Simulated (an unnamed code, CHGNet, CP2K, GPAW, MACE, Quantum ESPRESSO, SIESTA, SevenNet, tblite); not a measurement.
# SIESTA on Ge(100) slab, H on the bottom face, dimerised (64 atoms): settings against a plane-wave reference

Aim: run Ge(100) slab, H on the bottom face, dimerised (64 atoms) in SIESTA and see how near its forces come to a plane-wave reference.

Main program and level: SIESTA 5.4.2; the method is named at each step.

### 1. Starting point

The cell holds 64 atoms: 48 Ge and 16 H. Cell: a = 16.003 Å, b = 8.002 Å, c = 17.956 Å, α = 90.0°, β = 90.0°, γ = 90.0°. It derives from Ge (diamond-structure). Diamond-structure Ge (a = 5.658 Å), (100) slab of 6 atomic planes, 4 x 2 surface cells, H on the broken bonds of the bottom face, 10 Å of vacuum; top atoms paired into dimers, p(2x2) buckling; displaced by a Gaussian of 0.02 Å. Then every atom was moved at random, 0.02 Å r.m.s. a Cartesian component (hydrogen 0.6 of that). Regions: slab, 48 atoms (48 Ge); hydrogen, 16 atoms (16 H). Vacuum lies along c.

The yardstick, on the same geometry:

* method: Kohn-Sham DFT, PBE, PAW, plane waves (unnamed code); cutoff 420 eV, Γ point, fermi-dirac smearing of 0.05 eV; PAW set soft_2
* r.m.s. force component: 0.615 eV/Å
* longest force: 3.734 eV/Å
* SCF cycles: 12
* time: 17 s on 8 threads of Arm Neoverse V2, shared host
* CPU time: 2.1 min

### 2. PBE, DZP, shift 0.01 Ry, mesh 300 Ry

Method: Kohn-Sham DFT, PBE, PseudoDojo 0.4.1 norm-conserving pseudopotentials (converted to PSML), numerical atomic orbitals (DZP), diagonalisation.

The .psml files are PseudoDojo norm-conserving potentials that we converted to this format, checked against plane waves on the same files for H, C, O, Si, Ge and Ca alone.

The input, input.fdf:

```
SystemLabel cell
NumberOfAtoms 64
NumberOfSpecies 2
%block ChemicalSpeciesLabel
  1 32 Ge
  2 1 H
%endblock ChemicalSpeciesLabel
LatticeConstant 1.0 Ang
%block LatticeVectors
  16.00324 0.00000 0.00000
  0.00000 8.00162 0.00000
  0.00000 0.00000 17.95585
%endblock LatticeVectors
PAO.BasisSize DZP
PAO.EnergyShift 0.01 Ry
XC.Functional GGA
XC.Authors PBE
MeshCutoff 300 Ry
%block kgrid_Monkhorst_Pack
  1 0 0 0.0
  0 1 0 0.0
  0 0 1 0.0
%endblock kgrid_Monkhorst_Pack
SolutionMethod diagon
OccupationFunction FD
ElectronicTemperature 580 K
SCF.Mixer.Method Pulay
SCF.Mixer.Weight 0.05
SCF.Mixer.History 8
SCF.Mix Hamiltonian
MaxSCFIterations 300
SCF.DM.Tolerance 1e-04
SCF.H.Tolerance 1.0e-3 eV
WriteForces T
Write.HirshfeldPop T
Write.VoronoiPop T
Write.DM F
Write.H F
XML.Write F
AtomicCoordinatesFormat Fractional
%block AtomicCoordinatesAndAtomicSpecies
  0.12606 0.25051 0.32667 1
  0.00215 0.24699 0.40412 1
  0.00001 0.49928 0.48454 1
  0.12589 0.00659 0.56246 1
  0.12593 0.25153 0.64358 1
  0.00063 0.35203 0.71933 1
  0.12772 0.74774 0.32805 1
  0.00098 0.75147 0.40564 1
  0.99898 0.99893 0.48554 1
  0.12876 0.50427 0.56212 1
  0.12362 0.74897 0.64748 1
  0.00530 0.65008 0.68293 1
  0.37787 0.25327 0.32580 1
  0.25037 0.24618 0.40739 1
  0.25142 0.49782 0.48540 1
  0.37732 0.99927 0.56427 1
  0.37704 0.24972 0.64440 1
  0.25069 0.34604 0.68388 1
  0.37836 0.75067 0.32814 1
  0.25399 0.75231 0.40502 1
  0.25443 0.99562 0.48605 1
  0.37373 0.49867 0.56326 1
  0.37563 0.74476 0.64187 1
  0.24972 0.64898 0.71858 1
  0.62628 0.24782 0.32618 1
  0.50161 0.24733 0.40695 1
  0.50144 0.49548 0.48667 1
  0.62515 0.99537 0.56202 1
  0.62597 0.24095 0.64510 1
  0.50136 0.34644 0.72208 1
  0.62680 0.74806 0.32693 1
  0.50525 0.75720 0.40646 1
  0.50352 0.99500 0.48558 1
  0.62814 0.49997 0.56245 1
  0.62558 0.74183 0.64322 1
  0.50249 0.64998 0.68159 1
  0.87547 0.24592 0.32696 1
  0.75120 0.25011 0.40455 1
  0.75096 0.50858 0.48575 1
  0.87157 0.99290 0.56563 1
  0.87693 0.24780 0.64284 1
  0.74978 0.34792 0.68556 1
  0.87722 0.74438 0.32816 1
  0.75334 0.74461 0.40886 1
  0.75102 0.00136 0.48575 1
  0.87559 0.49906 0.56414 1
  0.87479 0.75159 0.64202 1
  0.75218 0.65533 0.72160 1
  0.12674 0.09339 0.27773 2
  0.12565 0.40376 0.27862 2
  0.12799 0.90915 0.28015 2
  0.12791 0.59238 0.27700 2
  0.37802 0.09790 0.27814 2
  0.37393 0.40250 0.27774 2
  0.37661 0.90406 0.27772 2
  0.37639 0.58931 0.27975 2
[... 4 atom lines left out ...]
  0.87511 0.09533 0.27900 2
  0.87346 0.40538 0.27801 2
  0.87516 0.90082 0.28180 2
  0.87623 0.59492 0.28067 2
%endblock AtomicCoordinatesAndAtomicSpecies
```

Launch:

```console
OMP_NUM_THREADS=1 siesta < input.fdf > output.txt
```

Log:

```text
Version         : 5.4.2
reinit: System Name:
reinit: System Label: cell
initatom: Reading input for the pseudopotentials and atomic orbitals ----------
Species number:   1 Atomic number:   32 Label: Ge
Species number:   2 Atomic number:    1 Label: H
Ground state valence configuration (from tables):   4s02  4p02  4d00  4f00
Ground state valence configuration (from tables):   1s01  2p00  3d00  4f00
---- Processing specs for species: Ge
GGA--PBE XC_GGA_X_PBE--XC_GGA_C_PBE pb
Semicore shell(s) with 10 electrons included in the valence for Ge
---- Processing specs for species: H
GGA--PBE XC_GGA_X_PBE--XC_GGA_C_PBE pb
Semicore shell(s): 3d
Fallback to non-perturbative polarization scheme for Ge
Please see the manual if this is not desired in principle
Ge pseudopotential only contains V_ls up to l=2 -- lmxkb reset.
H pseudopotential only contains V_ls up to l=1 -- lmxkb reset.
Using PAO.SplitTailNorm
%block ChemicalSpeciesLabel
    1   32 Ge                      # Species index, atomic number, species label
    2    1 H                       # Species index, atomic number, species label
%endblock ChemicalSpeciesLabel
%block PAO.Basis                 # Define Basis set
Ge                    4                    # Species label, number of l-shells
 n=4   0   2                         # n, l, Nzeta
   5.264      3.748
   1.000      1.000
 n=4   1   2                         # n, l, Nzeta
   6.996      5.083
   1.000      1.000
 n=3   2   1                         # n, l, Nzeta
   2.782
   1.000
 n=4   2   1                         # n, l, Nzeta
   6.996
   1.000
H                     1                    # Species label, number of l-shells
 n=1   0   2 P   1                   # n, l, Nzeta, Polarization, NzetaPol
   5.233      3.529
   1.000      1.000
%endblock PAO.Basis
coor:   Atomic-coordinates input format  =     Fractional
siesta: System type = slab
initatomlists: Number of atoms, orbitals, and projectors:     64   944   944
siesta: ******************** Simulation parameters ****************************
Total number of electrons:   688.000000
Total ionic charge:   688.000000
 Kpoints in:            1 . Kpoints trimmed:            1
siesta: k-grid: Number of k-points = 1
siesta: k-points from Monkhorst-Pack grid
siesta: k-cutoff (effective) =     4.001 Ang
siesta: k-point supercell and displacements
siesta: k-grid:     1     0     0      0.000
siesta: k-grid:     0     1     0      0.000
siesta: k-grid:     0     0     1      0.000
                     ====================================
                        Single-point calculation
                     ====================================
outcell: Unit cell vectors (Ang):
       16.003240    0.000000    0.000000
        0.000000    8.001620    0.000000
        0.000000    0.000000   17.955850
outcell: Cell vector modules (Ang)   :   16.003240    8.001620   17.955850
outcell: Cell angles (23,13,12) (deg):     90.0000     90.0000     90.0000
outcell: Cell volume (Ang**3)        :   2299.2797
Gamma-point calculation with interaction between periodic images
Gamma-point calculation with interaction between periodic images
Some features might not work optimally:
Some features might not work optimally:
e.g. DM initialization from atomic data
e.g. DM initialization from atomic data
new_DM -- step:     1
Initializing Density Matrix...
Attempting to read DM from file... Failed...
DM filled with atomic data:
InitMesh: MESH = 180 x 90 x 192 = 3110400
InitMesh: Mesh cutoff (required, used) =   300.000   316.004 Ry
stepf: Fermi-Dirac step function
        iscf     Eharris(eV)        E_KS(eV)     FreeEng(eV)     dDmax    Ef(eV) dHmax(eV)
   scf:    1  -116825.311563  -116828.221028  -116828.326816  1.328002 -4.096685  5.281305
   scf:    2  -116832.830670  -116830.666394  -116830.802693  0.036863 -4.187116  4.115210
   scf:    3  -116835.593207  -116834.082549  -116834.283764  0.092685 -4.396649  1.810528
   scf:    4  -116835.292185  -116834.732186  -116834.926552  0.024370 -4.384786  1.204829
   scf:    5  -116835.393925  -116835.084860  -116835.278619  0.018276 -4.386705  0.842170
   scf:    6  -116835.524015  -116835.348634  -116835.537890  0.036750 -4.356473  0.552169
[...]
scf:   20  -116835.427480  -116835.427482  -116835.619825  0.000035 -4.247779  0.001488
   scf:   21  -116835.427486  -116835.427484  -116835.619826  0.000033 -4.247709  0.001045
   scf:   22  -116835.427499  -116835.427492  -116835.619826  0.000049 -4.247638  0.000220
SCF Convergence by DM+H criterion
max |DM_out - DM_in|         :     0.0000489732
max |H_out - H_in|      (eV) :     0.0002199327
SCF cycle converged after 22 iterations
Using DM_out to compute the final energy and forces
siesta: E_KS(eV) =          -116835.4275
siesta: E_KS - E_eggbox =   -116835.4275
siesta: Atomic forces (eV/Ang):
     1    0.164265   -0.631025    0.198486
     2   -0.270806    0.245189    0.277523
     3    0.240245   -0.249903   -0.123347
     4    0.094784   -0.726066    0.360546
     5   -1.865677   -0.403985   -0.180372
     6    0.069349   -0.985556    0.713982
[...]
62    0.002230   -0.634214    0.049579
    63   -0.021066    0.023008   -0.343138
    64    0.045199   -0.604913   -0.702704
----------------------------------------
   Tot   -0.019990   -0.020722   -0.003261
----------------------------------------
   Max    3.349971
   Res    0.671423    sqrt( Sum f_i^2 / 3N )
----------------------------------------
   Max    3.349971    constrained
Stress tensor Voigt[x,y,z,yz,xz,xy] (kbar):      -38.05      -58.03      -18.75       -1.27        0.92       -2.69
(Free)E + p*V (eV/cell)  -116780.6883
Target enthalpy (eV/cell)  -116835.6198
siesta: Program's energy decomposition (eV):
siesta: Ebs     =    -15522.843461
siesta: Eions   =    117186.179556
siesta: Ena     =      2488.768170
siesta: Ekin    =     88038.978969
siesta: Enl     =    -61652.143206
siesta: DEna    =       154.119957
siesta: DUscf   =        11.669352
siesta: Ex      =    -27179.573671
siesta: Ec      =     -1511.067505
siesta: Exc     =    -28690.641177
siesta: Eharris =   -116835.427499
siesta: Etot    =   -116835.427492
siesta: FreeEng =   -116835.619826
siesta: Final energy (eV):
siesta:  Band Struct. =  -15522.843461
siesta:       Kinetic =   88038.978969
siesta:       Hartree =  177030.337667
siesta:         Exch. =  -27179.573671
siesta:         Corr. =   -1511.067505
siesta:   Exch.-corr. =  -28690.641177
siesta:  Ion-electron = -438371.790301
siesta:       Ion-ion =   85157.687351
siesta:         Total = -116835.427492
siesta:         Fermi =      -4.247638
siesta: Stress tensor (static) (eV/Ang**3):
siesta:    -0.023751   -0.001681    0.000573
siesta:    -0.001681   -0.036219   -0.000794
siesta:     0.000573   -0.000794   -0.011703
siesta: Cell volume =       2299.279726 Ang**3
siesta: Pressure (static):
siesta:                Solid            Molecule  Units
siesta:           0.00026020          0.00016322  Ry/Bohr**3
siesta:           0.02389076          0.01498661  eV/Ang**3
siesta:          38.27722167         24.01120231  kBar
    Orbital volume contribution        =          42.640674 eV
    (Free)E + p_basis*V_orbitals       =     -116792.979152 eV
    (Free)Eharris+ p_basis*V_orbitals  =     -116792.979160 eV
siesta: Electric dipole (a.u.)  =    0.000000   -0.000000   -0.594010
siesta: Electric dipole (Debye) =    0.000000   -0.000000   -1.509822
Hirshfeld Atomic Populations:
Atom #   charge [q] valence [e]  Species
     1     0.127041   13.872959  Ge
     2    -0.000205   14.000205  Ge
     3    -0.015881   14.015881  Ge
     4     0.038944   13.961056  Ge
     5    -0.013986   14.013986  Ge
     6    -0.031504   14.031504  Ge
[...]
49    -0.069768    1.069768  H
    50    -0.067081    1.067081  H
    51    -0.072145    1.072145  H
    52    -0.065847    1.065847  H
    53    -0.073230    1.073230  H
    54    -0.066507    1.066507  H
[...]
--------------------
 Total     0.000045
Voronoi Atomic Populations:
Atom #   charge [q] valence [e]  Species
[...]
46    -0.000135   14.000135  Ge
    47    -0.018270   14.018270  Ge
    48    -0.007017   14.007017  Ge
[...]
62    -0.081087    1.081087  H
    63    -0.078005    1.078005  H
    64    -0.068411    1.068411  H
--------------------
 Total     0.000046
```

Banners, paths, timers and routine set-up lines are dropped from the logs unmarked, and long logs keep their key lines alone; longer cuts are marked.

Numbers from this run, and their distance from the reference:

- r.m.s. force component: 0.6714 eV/Å
- r.m.s. difference of force components: 114.8 meV/Å
- longest difference of force vectors: 422 meV/Å
- force difference over r.m.s. force: 18.68 %
- slope of forces against the reference's: 1.079
- correlation of force components: 0.9879

Length of the force difference by element (eV/Å):

| element | atoms | mean | most |
| --- | --- | --- | --- |
| Ge | 48 | 0.19 | 0.42 |
| H | 16 | 0.075 | 0.10 |

A closer look about Ge11, which bears the longest force among the free atoms: 9 atoms, nearest first, numbered in the order of the input, with positions taken from that point.

```csv
atom,x,y,z,distance (Å),bonds,Hirshfeld charge (e),Fx,Fy,Fz (eV/Å)
Ge11,0.00,0.00,0.00,0.00,4,-0.02,3.35,2.09,-1.16
Ge12,-1.89,-0.79,0.64,2.15,3,0.04,-2.83,-1.05,0.91
Ge10,0.08,-1.96,-1.53,2.49,4,0.01,-0.58,-0.23,-0.51
Ge24,2.02,-0.80,1.28,2.52,3,-0.01,0.24,0.78,0.74
Ge4,0.04,2.06,-1.53,2.57,4,0.04,0.09,-0.73,0.36
Ge18,2.03,-3.22,0.65,3.87,3,0.04,0.25,0.60,0.81
Ge6,-1.97,-3.18,1.29,3.95,3,-0.03,0.07,-0.99,0.71
Ge5,0.04,-3.98,-0.07,3.98,4,-0.01,-1.87,-0.40,-0.18
Ge47,-3.98,0.02,-0.10,3.98,4,-0.01,-0.68,-0.44,0.72
```

Forces lie 19 % from the reference's.

The difference per atom is largest on Ge (0.19 eV/Å on average, against 0.075 on H).

### 3. PBE, SZ, shift 0.01 Ry, mesh 300 Ry

Method: Kohn-Sham DFT, PBE, PseudoDojo 0.4.1 norm-conserving pseudopotentials (converted to PSML), numerical atomic orbitals (SZ), diagonalisation.

input.fdf, as its differences from that of step 2:

```diff
@@ -13,3 +13,3 @@
 %endblock LatticeVectors
-PAO.BasisSize DZP
+PAO.BasisSize SZ
 PAO.EnergyShift 0.01 Ry
```

Log:

```text
Version         : 5.4.2
reinit: System Name:
reinit: System Label: cell
initatom: Reading input for the pseudopotentials and atomic orbitals ----------
Species number:   1 Atomic number:   32 Label: Ge
Species number:   2 Atomic number:    1 Label: H
Ground state valence configuration (from tables):   4s02  4p02  4d00  4f00
Ground state valence configuration (from tables):   1s01  2p00  3d00  4f00
---- Processing specs for species: Ge
GGA--PBE XC_GGA_X_PBE--XC_GGA_C_PBE pb
Semicore shell(s) with 10 electrons included in the valence for Ge
[... lines left out ...]
        iscf     Eharris(eV)        E_KS(eV)     FreeEng(eV)     dDmax    Ef(eV) dHmax(eV)
[... lines left out ...]
SCF Convergence by DM+H criterion
[... lines left out ...]
SCF cycle converged after 20 iterations
[... lines left out ...]
   Max    4.398647
[... lines left out ...]
   Max    4.398647    constrained
Stress tensor Voigt[x,y,z,yz,xz,xy] (kbar):      -66.71      -95.64      -41.99       -1.96        0.92       -3.10
[... lines left out ...]
siesta: FreeEng =   -116783.764632
[... lines left out ...]
siesta:         Fermi =      -4.620312
siesta: Stress tensor (static) (eV/Ang**3):
siesta:    -0.041638   -0.001937    0.000572
siesta:    -0.001937   -0.059692   -0.001224
siesta:     0.000572   -0.001224   -0.026210
siesta: Cell volume =       2299.279726 Ang**3
siesta: Pressure (static):
siesta:                Solid            Molecule  Units
siesta:           0.00046303          0.00024563  Ry/Bohr**3
siesta:           0.04251325          0.02255258  eV/Ang**3
siesta:          68.11374088         36.13322045  kBar
    Orbital volume contribution        =          20.740384 eV
    (Free)E + p_basis*V_orbitals       =     -116763.024249 eV
    (Free)Eharris+ p_basis*V_orbitals  =     -116763.024249 eV
siesta: Electric dipole (a.u.)  =   -0.000000    0.000000    2.187408
siesta: Electric dipole (Debye) =   -0.000000    0.000000    5.559835
Hirshfeld Atomic Populations:
Atom #   charge [q] valence [e]  Species
     1     0.121001   13.878999  Ge
     2    -0.004063   14.004063  Ge
     3    -0.023819   14.023819  Ge
[...]
49    -0.067899    1.067899  H
    50    -0.063881    1.063881  H
    51    -0.070872    1.070872  H
[...]
--------------------
 Total    -0.000014
Voronoi Atomic Populations:
Atom #   charge [q] valence [e]  Species
[...]
47    -0.009533   14.009533  Ge
    48     0.042320   13.957680  Ge
[...]
63    -0.103698    1.103698  H
    64    -0.088753    1.088753  H
--------------------
 Total    -0.000013
```

Numbers from this run, and their distance from the reference:

* r.m.s. force component: 1.091 eV/Å
* r.m.s. difference of force components: 653.2 meV/Å
* longest difference of force vectors: 1966 meV/Å
* force difference over r.m.s. force: 106.2 %
* slope of forces against the reference's: 1.51
* correlation of force components: 0.8509

This is a coarse setting, run to see what it loses.

Against the first run (19 %), the force difference from the reference is 106 %, with 448 basis functions against 944: the smaller basis costs accuracy.

[end of part 1 of 2]

[Also dropped from logs without a mark: logging warnings of Python, and SIESTA's first energy breakdown and zero terms.]

[Logs are printed without paths, hosts, clocks, repeated set-up lines and the standing remarks that a program may print on its own settings, such as how far it seeks lower states.]

[Hosts, paths, dates, database ids (printed as entryN), source tags and the programs' standing remarks are cut or masked in the printed files.]

[This study's Quantum ESPRESSO runs used version 7.5.]
